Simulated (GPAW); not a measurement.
# What relaxation does to the transmission of 10 junctions

A junction put together from bond lengths is quick to compute. How far is its transmission from that of the relaxed structure, and is geometry or basis the larger error?

**Method.** Relaxation in the dzp basis, within the symmetry of the start (GPAW, PBE, forces under 0.05 eV/Å; an orbital basis tends to overbind), lead ends held. Transmission: GPAW 26.7.0 in a basis of numerical atomic orbitals with PAW setups; lead and junction are solved self-consistently in repeated cells 9 Å or more across, their Hamiltonian and overlap matrices go into Green's functions with semi-infinite leads (ASE), and T is the Landauer transmission at zero bias, at the junction cell's Fermi level, for one spin or as the mean of both where a run is spin-polarised.

What came out:

```tsv
junction	largest move (Å)	T as built, dzp	T relaxed, dzp	T relaxed, sz
Ga chain with an S atom bridging one bond	1.37	1.06	0.505	0.43
Ag chain with a P atom bridging one bond	1.07	0.704	0.701	0.63
benzene-1,4-diselenol between two Ag chains	0.20	0.406	0.401	0.279
CN in line between two Ru chains	0.17	1.99	1.43	1.46
benzoquinonedithiol between two Au chains	0.16	0.0161	0.00186	7.3e−04
Rh chain with one Ti atom in line	0.13	2.65	1.98	2.07
Ru chain with one Na atom in line	0.12	0.717	0.668	0.66
Al chain with two Li atoms in line	0.08	6.4e−04	0.00109	1.0e−05
Ag chain with two Mg atoms in line	0.07	0.964	0.952	0.965
Ga chain with one P atom in line	0.03	1.75	1.65	1.49
```

What this shows: Relaxation raises T in 1 junctions, lowers it in 6 and leaves it within 5 % in 3. The largest change as a ratio is for benzoquinonedithiol between two Au chains, from 0.0161 to 0.00186. Moves over 0.6 Å, in 2 junctions, go beyond an adjustment of bond lengths: chain atoms buckled, a molecule turned or bonds were remade. In 5 of 10 cases the geometry matters more than the step from dzp to the minimal basis. The largest move doesn't predict the size of the change (r = 0.03).

Caveats: The cell length was held, so a junction may stay under tension or compression; the symmetry of the start was kept, and lower structures may exist. An evenly spaced straight chain is an idealisation of an electrode: free chains dimerise or zigzag, and their density of states has sharper edges than a bulk metal's. No run was spin-polarised, so magnetic states weren't tested. Spin-orbit coupling is left out, which matters for the heavier atoms here. Junctions whose dzp lead is shut at the Fermi level or whose end layer misses the lead by over 0.25 eV were left out, as were moves over 1.5 Å.

Wall times in the study that this comes from, which may hold more runs than are used here (GPAW, PBE, LCAO), on shared hosts:

| run | formula | atoms | k-mesh | basis | transverse mesh | hardware | runs | wall time |
| --- | --- | --- | --- | --- | --- | --- | --- | --- |
| relaxation | various | 13 to 24 | 1×1×2 to 1×1×3 | dzp | – | 1 thread of Arm Neoverse V1 | 6 | 3.2 to 37 min each |
| transmission | various | 13 to 24 | 1×1×2 to 1×1×3 | dzp; sz(dzp) | 1×1 | 1 thread of Arm Neoverse V1 | 18 | 28 s to 9.4 min each |
| relaxation | Ag7H2C3Se; NaRu16 | 17 to 26 | 1×1×2 | dzp | – | 1 thread of Arm Neoverse V2 | 2 | 15 to 16 min each |
| transmission | Ag7H2C3Se; NaRu16 | 17 to 26 | 1×1×2 | dzp; sz(dzp) | 1×1 | 1 thread of Arm Neoverse V2 | 6 | 63 s to 4.3 min each |
| relaxation | LiAl7 | 16 | 1×1×2 | dzp | – | 1 thread of Arm Neoverse N1 | 1 | 12 min |
| transmission | LiAl7 | 16 | 1×1×2 | dzp; sz(dzp) | 1×1 | 1 thread of Arm Neoverse N1 | 3 | 57 s to 1.9 min each |
| relaxation | Ga12P | 13 | 1×1×3 | dzp | – | 1 thread of Intel Xeon Platinum 8259CL at 2.50GHz (Skylake/Cascade Lake) | 1 | 3.7 min |
| transmission | Ga12P | 13 | 1×1×3 | dzp; sz(dzp) | 1×1 | 1 thread of Intel Xeon Platinum 8259CL at 2.50GHz (Skylake/Cascade Lake) | 3 | 54 to 79 s each |

[Logs are printed without paths, hosts, clocks, repeated set-up lines and the standing remarks that a program may print on its own settings, such as how far it seeks lower states.]
